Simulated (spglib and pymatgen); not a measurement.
**Cs$_{2}$CeO$_{3}$: one structure**

```
Cs2CeO3
1.0
    5.77385    -3.85927     0.00000
    5.77385     3.85927     0.00000
    0.00000     0.00000     6.48364
Cs Ce O
4 2 6
Cartesian
  3.86282  -1.10128   4.81313
  7.68488   1.10128   1.57131
  7.68488  -1.10128   4.81313
  3.86282   1.10128   1.57131
  5.77385   3.14522   4.94864
  5.77385  -3.14522   1.70682
  1.39438  -0.09015   3.28046
 10.15332   0.09015   0.03864
 10.15332  -0.09015   3.28046
  1.39438   0.09015   0.03864
  5.77385  -1.13254   1.99683
  5.77385   1.13254   5.23865
```

**Question.** Compute the reciprocal basis b1, b2, b3 (a_i·b_j = 2π δ_ij).

**Answer.** rows in 1/Å:
```
 0.5441  -0.8140   0.0000
 0.5441   0.8140   0.0000
 0.0000   0.0000   0.9691
```

Zone volume 0.8585 Å⁻³.

**Question.** Reduce the Γ-centred 6×6×6 Monkhorst–Pack mesh by symmetry and time reversal: how many points are left?

**Answer.** 52 of 216.

Structure: Materials Project mp-768223, relaxed with DFT. (spglib and pymatgen; tolerance 0.01 Å.)
